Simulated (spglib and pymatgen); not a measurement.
# LiAlH$_{4}$: a form to analyse

A powder of LiAlH4 is tetragonal.

Simulated powder pattern, Cu Kα1, λ = 1.54056 Å (kinematic, ideal powder, no thermal factors, no anomalous dispersion; the 18 strongest lines at most, above 1 %, up to 2θ = 90°):

```csv
2θ (°),I/Imax (%)
21.26,78
32.73,100
32.75,27
35.10,16
39.35,21
45.15,18
48.76,6.3
52.10,11
53.74,26
56.87,12
61.48,16
64.37,6.9
67.18,24
68.61,10
75.41,4.1
80.74,3.6
87.37,6.0
88.62,11
```

Index the lines and give the lattice centring and cell parameters.

Centring I, a = b = 4.5758 Å, c = 10.2181 Å, α = β = γ = 90.00°. Lines: 21.26° (101), 32.73° (112), 32.75° (103), 35.10° (004), 39.35° (200), 45.15° (211)+(121), 48.76° (105), 52.10° (123)+(213), 53.74° (204), 56.87° (220), 61.48° (116), 64.37° (125)+(215), 67.18° (312)+(132), 68.61° (224), 75.41° (321)+(231), 80.74° (233)+(323), 87.37° (208), 88.62° (136)+(316). The structure behind the pattern has space group I4₁/a, origin choice 1 (No. 88); the lines alone need not fix it.

The structure is the DFT-relaxed one (GGA, GGA+U or r2SCAN) of Materials Project entry mp-976291. (spglib and pymatgen; tolerance 0.01 Å.)
